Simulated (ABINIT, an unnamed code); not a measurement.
An input for ABINIT 10.8.3 (MgTlF3 (Amm2)):

```
acell 3*1.0 Angstrom
rprim 
  4.077044878800 0.000000000000 0.000000000000
  0.000000000000 2.883305162700 2.881543206600
  0.000000000000 -2.883305162700 2.881543206600
ntypat 3
znucl 12 81 9
natom 5
typat 1 2 3 3 3
xred 
  0.000000000000 0.499222060000 0.499222060000
  0.500000000000 0.997749980000 0.997749980000
  0.500000000000 0.497407680000 0.497407680000
  0.000000000000 0.998264970000 0.497364630000
  0.000000000000 0.497364630000 0.998264970000
pp_dirpath "pseudos"
pseudos "Mg.upf, Tl.upf, F.upf"
ecut 38
ngkpt 4 4 4
nshiftk 1
shiftk 0.11 0.21 0.31
kptopt 3
chksymbreak 0
iscf -2
irdden 1
istwfk *1
nband 39
nbdbuf 4
tolwfr 1e-09
nstep 60
prtvol 0
indata_prefix "in"
outdata_prefix "out"
tmpdata_prefix "tmp"
```

```sh
OMP_NUM_THREADS=1 mpirun -n 4 abinit run.abi > log
```

Question: Estimate wall time and host memory on 4 MPI ranks of Arm Neoverse N1, shared host.

It took 1.9 min; on shared hardware allow 56 s to 3.7 min. Peak host memory was 0.46 GiB.

[Paths, hosts, dates, memory and timing lines, banners, echoed tables and standing remarks are left out of the program output.]

[Logs are printed without paths, hosts, clocks, repeated set-up lines and the standing remarks that a program may print on its own settings, such as how far it seeks lower states.]

[Runs of the session that timed out or met a known fault of the program may be left out.]

[Hosts, paths, dates, database ids (printed as entryN), source tags and the programs' standing remarks are cut or masked in the printed files.]

[G0W0 gaps are taken among the corrected bands and points alone; a level outside them can change the order at an edge.]

[Where the unnamed code stands beside ABINIT at settings called matched, ABINIT's density can come from a denser mesh and the files from another edition; pairs whose starting gaps differed by over 0.03 eV were left out, so agreement reads better than it is.]
